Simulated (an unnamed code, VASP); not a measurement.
# Cross-check of SnSeS between VASP and the unnamed code

Wanted: the spread between two codes on one cell, functional and k mesh. The cell is generated by rule, not measured, and may not be a known phase. The cell is taken from a series of runs on this material, whose earlier steps may have relaxed, scaled, displaced or heated it; both programs get it as it stands.

Main program and level: unnamed code; plane waves, with VASP 6.6.1 beside it; PBEsol.

The structure was built from a prototype and need not be the compound's stable phase.

### 1. The structure

The structure is trigonal, space group P3m1 (No. 156). The conventional cell has a = 3.710 Å, b = 3.710 Å, c = 5.665 Å, α = 90.00°, β = 90.00°, γ = 120.00°. Nearest to Sn lie 3 S at 2.59 Å and 3 Se at 2.67 Å. Nearest to S lie 3 Sn at 2.59 Å. Nearest to Se lie 3 Sn at 2.67 Å. It derives from S1Se1Sn1. Farther neighbours and most contacts between anions are not listed.

### 2. The unnamed code: single point, PBEsol

The unnamed code runs on its PAW soft_1 files.

With cell and atoms fixed, the geometry can't cause a difference; cores, projectors, grids and the points listed under the comparison can.

Contents of input.yaml:

```yaml
crystal:
  lattice:
    - [3.7100148256, 0.0, 0.0]
    - [-1.8550074128, 3.2129670874, 0.0]
    - [0.0, 0.0, 5.6649084228]
  atoms:
    - { symbol: Sn, position: [0.0, 0.0, 0.508226209] }
    - { symbol: S, position: [0.3333333333, 0.6666666667, 0.7655549116] }
    - { symbol: Se, position: [0.6666666667, 0.3333333333, 0.2262188794] }
kpoints:
  mp_grid: { grid: [12, 12, 4] }
  band_path:
    path:
      - [[0.0, 0.0, 0.0], [0.5, 0.0, 0.0], [0.33333333, 0.33333333, 0.0], [0.0, 0.0, 0.0], [0.0, 0.0, 0.5], [0.5, 0.0, 0.5], [0.33333333, 0.33333333, 0.5], [0.0, 0.0, 0.5]]
      - [[0.5, 0.0, 0.5], [0.5, 0.0, 0.0]]
      - [[0.33333333, 0.33333333, 0.5], [0.33333333, 0.33333333, 0.0]]
    npoints: 10
hamiltonian:
  xc: pbesol
  pseudopotentials: { kind: paw, paw: { folder: soft_1 }, xc_functional: pbe }
scf:
  occupations: { method: fermi_dirac, width: 0.02 }
  n_extra_bands: 5
output:
  eigenvalues: true
  forces: true
  stress: true
  write_density: true
  write_potential: true
  elf: true
  volumetric_format: npy
```

The run is started by

```
$ dft run input.yaml --threads 2 --pin off --max-ram 92160MiB --backend cuda --events-out ev --progress --plain --runs-dir out --devices 1 --max-vram 13GiB
```

Numbers of over 12 decimals in the logs are rounded to 6 here.

Output:

```text
scf.n_extra_bands = 5 over 18 filled bands (N_el = 36.0): the run solves 23 bands
GPUs: using 1 of 1 available (devices: 1).
Engine: dft, x86_64-unknown-linux-gnu
Pseudopotentials: kind: paw
Pseudopotential: Sn, paw, valence charge 14, recommended cutoff 420 eV (normal), soft_1/Sn.paw
Pseudopotential: S, paw, valence charge 6, recommended cutoff 420 eV (normal), soft_1/S.paw
Pseudopotential: Se, paw, valence charge 16, recommended cutoff 420 eV (normal), soft_1/Se.paw
Functional definition: PBEsol
  exchange = pbesol_x
  correlation = pbesol_c
device memory: the entry about to start is reckoned to put 1.7 GiB on a device that reports 32.9 GiB free (of which the cap on the GPU budget leaves the run 13.0 GiB)
GPU FFT provider: cuFFT
GPU libraries: cuBLAS 13.8.2, cuFFT 12.4.0, cuSOLVER 12.3.4
Crystal: 3 atoms, lattice volume = 67.527 Å³
Basis set: ecut = 420 eV, 1327 PW (Γ), exchange–correlation on 50×50×80 points (8 copies of the dense FFT grid, shifted against one another)
Bands: 23, of which v1, the nominal top of the filled ones, is band 18 counted from 1 (17 counted from 0)
Symmetry: 6 space group operations
Space group: P3m1 (ITA 156), of the structure as read, at distance tolerance 4.1e-5 Å
k-points: 69 of 576 (time reversal used)
Non-local potential: Sn, projectors of the file, l = 0: 2, l = 1: 2, l = 2: 2, l = 3: 1
Non-local potential: S, projectors of the file, l = 0: 2, l = 1: 2, l = 2: 1
Non-local potential: Se, projectors of the file, l = 0: 2, l = 1: 2, l = 2: 3, l = 3: 1
PAW form: soft (Blöchl's): semilocal exchange-correlation on the pseudo side does not see the compensation charge
PAW frozen core: Sn, regenerated for the run's functional, and the local potential with it (the file was generated under x = pbe(κ = 0.804, μ = 0.219515), c = pbe(β = 0.066725))
PAW frozen core: S, regenerated for the run's functional, and the local potential with it (the file was generated under x = pbe(κ = 0.804, μ = 0.219515), c = pbe(β = 0.066725))
PAW frozen core: Se, regenerated for the run's functional, and the local potential with it (the file was generated under x = pbe(κ = 0.804, μ = 0.219515), c = pbe(β = 0.066725))
PAW one-centre angular grid: Sn, 590 points (default); XC on 64 Gauss nodes
PAW one-centre angular grid: S, 110 points (default); XC on 64 Gauss nodes
PAW one-centre angular grid: Se, 590 points (default); XC on 64 Gauss nodes
Initial density: superposition of atomic densities (chi_scale 0.1, normalization cell, long waves kept (reshape's long-wave potential 0.06 eV rms))
Initial wavefunctions: pseudopotential atomic-orbital guess
GPU buffer pool allocated for 25000 grid points (all kernels)
GPU transforms: local potential and band sums: pruned to the plane-wave sphere, on 25×25×40
Functional: x = pbesol(κ = 0.804, μ = 0.123457), c = pbesol(β = 0.046)
SCF iter   1: F=—  HF=-12260.426851 eV  |F-HF|=—  |Δ(HF+E_count)|=         —  Δρ=3.48e-2  dr2=1.52e0  ethr=3.10e-3  ⟨swp⟩=8.4  Hψ=9037  notcnv=0
preconditioner: auto → Resta (q_TF=auto, 2.457 Å⁻¹)  ε∞=2.9  [insulator: Δε(μ)=0.528 eV  Ē_g=16.630 eV  σ=0.020 eV  W_gap=1.00  n_scr=22 (ndim 8)  ℏωp=23.0 eV  f_vac=0.004  D(μ)=0.00/eV (n_scr^D=0)  ε∞_Penn≈2.9]
SCF iter   2: F=—  HF=-12260.088095 eV  |F-HF|=—  |Δ(HF+E_count)|=   3.39e-1  Δρ=1.69e-2  dr2=2.40e-1  ethr=3.10e-3  ⟨swp⟩=2.7  Hψ=2548  notcnv=0  defer=23
SCF iter   3: F=—  HF=-12260.029996 eV  |F-HF|=—  |Δ(HF+E_count)|=   5.81e-2  Δρ=4.32e-3  dr2=1.25e-2  ethr=6.66e-4  ⟨swp⟩=2.3  Hψ=2178  notcnv=0  defer=23
SCF iter   4: F=—  HF=-12260.028961 eV  |F-HF|=—  |Δ(HF+E_count)|=   1.04e-3  Δρ=8.01e-4  dr2=5.36e-4  ethr=3.48e-5  ⟨swp⟩=3.8  Hψ=3378  notcnv=0  defer=23
SCF iter   5: F=—  HF=-12260.028868 eV  |F-HF|=—  |Δ(HF+E_count)|=   9.28e-5  Δρ=3.16e-4  dr2=6.62e-5  ethr=1.49e-6  ⟨swp⟩=2.0  Hψ=2806  notcnv=0  defer=23
SCF iter   6: F=—  HF=-12260.028982 eV  |F-HF|=—  |Δ(HF+E_count)|=   1.14e-4  Δρ=7.97e-5  dr2=5.05e-6  ethr=1.84e-7  ⟨swp⟩=2.0  Hψ=2829  notcnv=0  defer=23
SCF iter   7: F=—  HF=-12260.028983 eV  |F-HF|=—  |Δ(HF+E_count)|=   6.97e-7  Δρ=2.78e-5  dr2=5.45e-7  ethr=1.40e-8  ⟨swp⟩=2.0  Hψ=2806  notcnv=0  defer=23
SCF iter   8: F=-12260.028984 eV  HF=-12260.028984 eV  |F-HF|=1.25e-8  |Δ(HF+E_count)|=   9.69e-7  Δρ=4.78e-6  dr2=3.47e-8  ethr=2.78e-10  ⟨swp⟩=14.1  Hψ=12918  notcnv=0
SCF 1 converged in 8 iterations: F = -12260.028984 eV  dr2 = 3.47e-8
  Residual-converged pass: ⟨swp⟩=1.1  Hψ=1867  notcnv=0  max |occ|·‖R‖ = 7.0e-9 eV (tolerance 1.0e-8 eV)  dr2=3.47e-8  dr2_onsite=2.61e-9  max |Δocc| = 3.1e-16
  greatest PAW one-centre occupation: 1.000 electrons in one spin orbital (limit 2), on the Se atom at site 2 (counted from 0), in its partial waves of l = 2
device memory: the entry about to start is reckoned to put 1.4 GiB on a device that reports 33.7 GiB free (of which the cap on the GPU budget leaves the run 13.0 GiB)
NSCF: frozen V_eff on 93 k-points, pencils in batches of 32, up to order 104
SCF converged after 8 iterations
Free energy (F): -12260.028984 eV
Harris-Foulkes:  -12260.028984 eV  (|F-HF|=1.25e-8)
Internal energy: -12260.028984 eV  (E = F + TS)
E sigma→0 (E₀):  -12260.028984 eV
Fermi energy:    8.863517 eV
--- Per-component energies (eV) ---
  E_band       = -464.480741
  E_kinetic    = 386.060808
  E_local      = -4150.100659  (includes V_loc(G=0)·N_el)
  E_nonlocal   = -170.725484
  E_hartree    = 2124.668214
  E_xc         = -297.235246
  E_vxc        = -253.442894  (∫ρ·V_xc dr)
  E_paw        = -6976.671771  (= ΣΔE_a)
  E_vpaw       = -525.604728  (= ΣTr[D̂ρ^β])
  E_aug_tail   = -0.000087  (compensation charges beyond the density's cutoff)
  E_ewald      = -3177.379999
  E_core_change = 1.355241  (= ΣΔE_core)
  E_smearing   = -0.000000  (= −TS)
  E_closure    = 0.000000  (closes the sum)
  Σ components = -12260.028984   (vs F -12260.028984, Δ=0.00e0)
--- Forces (eV/Å), atoms counted from 1 ---
  atom   1  Sn     0.00000000    -0.00000000     0.00436088
  atom   2  S      0.00000000     0.00000000     0.01072477
  atom   3  Se     0.00000000    -0.00000000    -0.01518767
  max |Σ_I F_I| component: 1.02e-4 eV/Å
--- Stress (GPa, compression-positive) ---
        2.332911       0.000000       0.000000
        0.000000       2.332911       0.000000
        0.000000       0.000000       2.552951
  P = ⅓ Tr σ = 2.4063 GPa (24.063 kbar)
--- Band table (eV; the first three rows and the last of 69) ---
  k-point 0: bands = [... 14 lower, 7.2391, 8.0987, 8.0987, 8.4626, 9.5347, 11.5052, 13.2827, 13.2827, ... 1 higher]
  k-point 1: bands = [... 14 lower, 7.2073, 7.2073, 8.1923, 8.1923, 10.5286, 11.5870, 13.0156, 13.0156, ... 1 higher]
  k-point 2: bands = [... 14 lower, 7.1801, 7.1801, 8.2847, 8.2847, 11.0899, 11.6406, 12.7731, 12.7731, ... 1 higher]
  k-point 68: bands = [... 14 lower, 3.8058, 4.2311, 8.0016, 8.1695, 11.0966, 12.8670, 12.8947, 14.4925, ... 1 higher]
```

Wall time 8.9 s (1 × NVIDIA H100 80GB HBM3 (shared by up to 6 runs) with 2 threads of AMD EPYC 7R13 (Zen 3), shared host); peak memory 0.96 GiB.

The column dr2 measures how far the density is from self-consistency, as an energy; F and HF (Harris–Foulkes) agree once it is small.

### 3. VASP: single point, PBEsol

The same cell, functional, mesh and smearing now go to VASP, with its own data sets.

Lines of VASP's logs that name or quote its potential files are left out.

Contents of INCAR:

```
SYSTEM = SnSeS
PREC = Accurate
ENCUT = 500
EDIFF = 1E-06
NELM = 120
ISMEAR = -1
SIGMA = 0.02
LREAL = .FALSE.
ALGO = Normal
GGA = PS
NBANDS = 19
LORBIT = 11
LWAVE = .FALSE.
LCHARG = .FALSE.
ISIF = 2
LASPH = .TRUE.
GGA_COMPAT = .FALSE.
EFERMI = MIDGAP
KPAR = 2
```

Contents of POSCAR:

```
SnSeS
1.0
    3.7100148256      0.0000000000      0.0000000000
   -1.8550074128      3.2129670874      0.0000000000
    0.0000000000      0.0000000000      5.6649084228
Sn S Se
1 1 1
Direct
    0.0000000000      0.0000000000      0.5082262090
    0.3333333333      0.6666666667      0.7655549116
    0.6666666667      0.3333333333      0.2262188794
```

Contents of KPOINTS:

```
Automatic mesh
0
Gamma
12 12 4
0 0 0
```

PAW data sets: Sn_d, S and Se (PBE family, release 64).

The run is started by

```
$ mpirun -np 2 vasp_std
```

Output:

```text
[banner, memory and clock lines left out]
running    2 mpi-ranks, on    1 nodes
 distrk:  each k-point on    1 cores,    2 groups
 distr:  one band on    1 cores,    1 groups

 POSCAR found type information on POSCAR SnS Se
 POSCAR found :  3 types and       3 ions
|                                                                             |
|               ----> ADVICE to this user running VASP <----                  |
|                                                                             |
|     You enforced a specific xc type in the INCAR file but a different       |
|     [... a line on the potential file left out ...]
|     I HOPE YOU KNOW WHAT YOU ARE DOING!                                     |
|                                                                             |

 LDA part: xc-table for (Slater+PW92), standard interpolation
 POSCAR, INCAR and KPOINTS ok, starting setup
 FFT: planning ... GRIDC
 FFT: planning ... GRID_SOFT
 FFT: planning ... GRID
 WAVECAR not read
 entering main loop
       N       E                     dE             d eps       ncg     rms          rms(c)
DAV:   1     0.203835418854E+03    0.20384E+03   -0.12567E+04  2664   0.161E+03
DAV:   2     0.869146974548E+01   -0.19514E+03   -0.18836E+03  2769   0.389E+02
DAV:   3    -0.131724111045E+02   -0.21864E+02   -0.21373E+02  3253   0.117E+02
DAV:   4    -0.138826173002E+02   -0.71021E+00   -0.70847E+00  3148   0.219E+01
DAV:   5    -0.138977305745E+02   -0.15113E-01   -0.15109E-01  3417   0.346E+00    0.729E+00
DAV:   6    -0.135791472231E+02    0.31858E+00   -0.65703E-01  3951   0.926E+00    0.491E+00
DAV:   7    -0.135499546357E+02    0.29193E-01   -0.19449E-01  3136   0.317E+00    0.139E+00
DAV:   8    -0.135478405638E+02    0.21141E-02   -0.18146E-02  3407   0.130E+00    0.447E-01
DAV:   9    -0.135478046157E+02    0.35948E-04   -0.19975E-03  2919   0.320E-01    0.135E-01
DAV:  10    -0.135478005191E+02    0.40965E-05   -0.25934E-04  3324   0.946E-02    0.539E-02
DAV:  11    -0.135478171351E+02   -0.16616E-04   -0.40610E-05  2819   0.394E-02    0.126E-02
DAV:  12    -0.135478177374E+02   -0.60231E-06   -0.23699E-06  2949   0.115E-02
   1 F= -.13547818E+02 E0= -.13547818E+02  d E =-.298923E-08
```

OUTCAR, selected parts (step 3):

```text
ion  position               nearest neighbor table
   1  0.000  0.000  0.508-   2 2.59   2 2.59   2 2.59   3 2.67   3 2.67   3 2.67
   2  0.333  0.667  0.766-   1 2.59   1 2.59   1 2.59
   3  0.667  0.333  0.226-   1 2.67   1 2.67   1 2.67

  LATTYP: Found a hexagonal cell.
 ALAT       =     3.7100148256
 C/A-ratio  =     1.5269233922

 Subroutine GETGRP returns: Found  6 space group operations
 (whereof  6 operations were pure point group operations)

The static configuration has the point symmetry C_3v.

 Found     69 irreducible k-points:

   k-points           NKPTS =     69   k-points in BZ     NKDIM =     69   number of bands    NBANDS=     19

   dimension x,y,z NGX =    28 NGY =   28 NGZ =   42
   dimension x,y,z NGXF=    56 NGYF=   56 NGZF=   84

   ENCUT  =  500.0 eV  36.75 Ry    6.06 a.u.   6.76  6.76 10.33*2*pi/ulx,y,z

   NELECT =      26.0000    total number of electrons

 k-points in reciprocal lattice and weights: Automatic mesh
   0.00000000  0.00000000  0.00000000       0.002
   0.08333333  0.00000000  0.00000000       0.010
   0.16666667 -0.00000000  0.00000000       0.010
   0.25000000  0.00000000  0.00000000       0.010
   0.33333333 -0.00000000  0.00000000       0.010
   0.41666667  0.00000000  0.00000000       0.010
   0.50000000  0.00000000  0.00000000       0.005
   0.08333333  0.08333333  0.00000000       0.010
   0.16666667  0.08333333  0.00000000       0.021
[...]
0.33333333  0.25000000  0.50000000       0.021
   0.33333333  0.33333333  0.50000000       0.003

 average (electrostatic) potential at core
       1-101.2325       2 -85.6599       3 -52.0293

 E-fermi :   5.8159

 k-point     1 :       0.0000    0.0000    0.0000
  band No.  band energies     occupation
    ...
      9       4.1909      2.00000
     10       4.1909      2.00000
     11       5.0542      2.00000
     12       5.0542      2.00000
     13       5.4129      2.00000
     14       6.4971      0.00000
     15       8.4605      0.00000
     16      10.2409      0.00000
     17      10.2409      0.00000
     18      13.8799      0.00000
    ...

 k-point     2 :       0.0833    0.0000    0.0000
  band No.  band energies     occupation
    ...
      9       3.5156      2.00000
     10       3.9713      2.00000
     11       4.4969      2.00000
     12       5.1330      2.00000
     13       5.4952      2.00000
     14       7.0907      0.00000
     15       8.8884      0.00000
     16       9.9651      0.00000
     17      10.3528      0.00000
     18      13.5988      0.00000
    ...

 k-point     3 :       0.1667   -0.0000    0.0000
  band No.  band energies     occupation
    ...
      9       2.3464      2.00000
     10       3.5322      2.00000
     11       3.6117      2.00000
     12       5.2031      2.00000
     13       5.3936      2.00000
     14       7.7141      0.00000
     15       9.2122      0.00000
     16      10.2016      0.00000
     17      10.5821      0.00000
     18      12.5099      0.00000
    ...

  Total        1.0079456      1.0079456      1.1190310      0.0000000     -0.0000000      0.0000000
  in kB       23.9151357     23.9151357     26.5508166      0.0000000     -0.0000000      0.0000000
  external PRESSURE =      24.7936960 kB  Pullay stress =       0.0000000 kB

  energy-cutoff  :      500.00
  volume of cell :       67.53
      direct lattice vectors                 reciprocal lattice vectors
     3.710014826  0.000000000  0.000000000     0.269540702  0.155619397  0.000000000
    -1.855007413  3.212967087  0.000000000     0.000000000  0.311238794  0.000000000
     0.000000000  0.000000000  5.664908423     0.000000000  0.000000000  0.176525360

 POSITION                                       TOTAL-FORCE (eV/Angst)
 -----------------------------------------------------------------------------------
      0.00000      0.00000      2.87905         0.000000      0.000000      0.024308
     -0.00000      2.14198      4.33680        -0.000000      0.000000      0.011420
      1.85501      1.07099      1.28151         0.000000      0.000000     -0.035728
 -----------------------------------------------------------------------------------
    total drift:                               -0.000000     -0.000000      0.000058

  FREE ENERGIE OF THE ION-ELECTRON SYSTEM (eV)
  ---------------------------------------------------
  free  energy   TOTEN  =       -13.5478177374 eV

  energy  without entropy=      -13.5478177344  energy(sigma->0) =      -13.54781774

 total charge
# of ion       s       p       d       tot
------------------------------------------
    1        1.047   1.058  10.129  12.234
    2        1.363   2.301   0.000   3.665
    3        1.491   2.311   0.034   3.836
--------------------------------------------------
tot          3.901   5.671  10.163  19.734

[... 3 further parts left out ...]
```

The run ends at a pressure of 2.48 GPa, with forces up to 0.036 eV/Å.

### 4. Side by side

Known differences besides the potentials themselves: the data sets hold 36 valence electrons in the unnamed code (on its PAW soft_1 files) and 26 in VASP; the cutoff is 420 eV in the unnamed code and 500 eV in VASP; the unnamed code makes its cores anew for this functional, VASP keeps those of its PBE data sets. Total energies have different zeros and are not compared.

Both answers:

```tsv
quantity	unnamed code	VASP	difference
pressure (GPa)	2.41	2.48	-0.07
gap on the k mesh (eV)	0.624	0.628	-0.004
```

The largest component of a force difference here is 21 meV/Å. A gap on the mesh is an upper bound, since the band edges may lie between its points.

### 5. Results

| Item | Value |
| --- | --- |
| difference in gap on the k mesh (single point, PBEsol) | -0.0044 eV |
| r.m.s. force difference (single point, PBEsol) | 9.5 meV/Å |

**Reading.** The r.m.s. force difference is 9.5 meV/Å (single point, PBEsol), within the 12 meV/Å picked in this series as the mark of a large difference. The data sets hold unlike numbers of valence electrons (36 in the unnamed code and 26 in VASP), so part of the differences may come from the potentials. How closely two codes agree says nothing of how well the functional describes the real material.

[Lines on the potential files, build, host, timing and source positions are cut from VASP's logs without a mark.]

[Logs are printed without paths, hosts, clocks, repeated set-up lines and the standing remarks that a program may print on its own settings, such as how far it seeks lower states.]

[Hosts, paths, dates, database ids (printed as entryN), source tags and the programs' standing remarks are cut or masked in the printed files.]

[VASP runs that did not converge can be left out without a line of their own.]
